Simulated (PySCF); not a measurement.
Gas-phase reaction: GeF₄ → GeF₂ + 2 F

Energies from PySCF, thermal terms from the rigid-rotor harmonic-oscillator model, ideal gas at 1 bar. † marks an energy on the PBE0/def2-TZVP geometry and frequencies; other levels use their own. MP2 freezes the core. 6-31G* has spherical d functions here. Open shells (unrestricted): F (multiplicity 2, electronic degeneracy 6); the rest are closed-shell singlets. Spin-orbit splitting is ignored; it lowers the true energy and changes the entropy of F. Ge: all electrons, no relativistic terms. MP2 isn't extrapolated to the basis-set limit; its ΔH°(298 K) is 855.9 kJ in def2-SVP and 898.4 kJ in def2-TZVPP. The harmonic model lacks anharmonicity and excited electronic states, which grow with temperature; levels with a mode under 35 cm⁻¹ are left out.

ΔH° and ΔS° at 298 K: HF/6-31G* 566 kJ, 292 J/K; MP2/def2-SVP† 856 kJ, 289 J/K; MP2/def2-TZVPP† 898 kJ, 289 J/K; PBE/def2-SVP 841 kJ, 287 J/K; PBE/def2-TZVP† 829 kJ, 289 J/K; PBE0/def2-QZVP† 811 kJ, 289 J/K.

### Question
With the heat capacities included, give log10 K (1 bar) at 800, 1200, 1400, 1600, 2000 K from HF/6-31G*, MP2/def2-SVP†, MP2/def2-TZVPP†, PBE/def2-SVP, PBE/def2-TZVP†, PBE0/def2-QZVP†.

### Answer
```csv
T (K),HF/6-31G*,MP2/def2-SVP†,MP2/def2-TZVPP†,PBE/def2-SVP,PBE/def2-TZVP†,PBE0/def2-QZVP†
800,-21.7,-40.8,-43.5,-39.9,-39.0,-37.8
1200,-9.4,-22.2,-24.0,-21.6,-21.0,-20.2
1400,-5.9,-16.9,-18.4,-16.4,-15.8,-15.2
1600,-3.2,-12.9,-14.3,-12.5,-12.0,-11.4
2000,0.4,-7.3,-8.5,-7.1,-6.6,-6.2
```
